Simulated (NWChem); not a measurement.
```
                     SMILES         formula  geometry optimised at
-  ------------------------  --------------  ---------------------
A               [I][Pb][Br]  PbIBr, singlet    PBE-D3(BJ)/def2-SVP
B  [F][Mo](=[NH])(=[S])[Cl]        MoNHSClF          PBE0/def2-SVP
C             C1=C[SiH2]CO1         C3H6OSi          PBE0/def2-SVP
D                    [SiH]S  SiH2S, singlet    PBE-D3(BJ)/def2-SVP
```

Problem. Rank by dipole moment, lowest first, as NWChem gives it at M06-2X/def2-SVP; def2 core potentials past Kr. Flexible species stand in one conformer each, which need not be the lowest.

Solution. C (0.32 D), D (0.85 D), B (2.33 D), A (4.89 D)
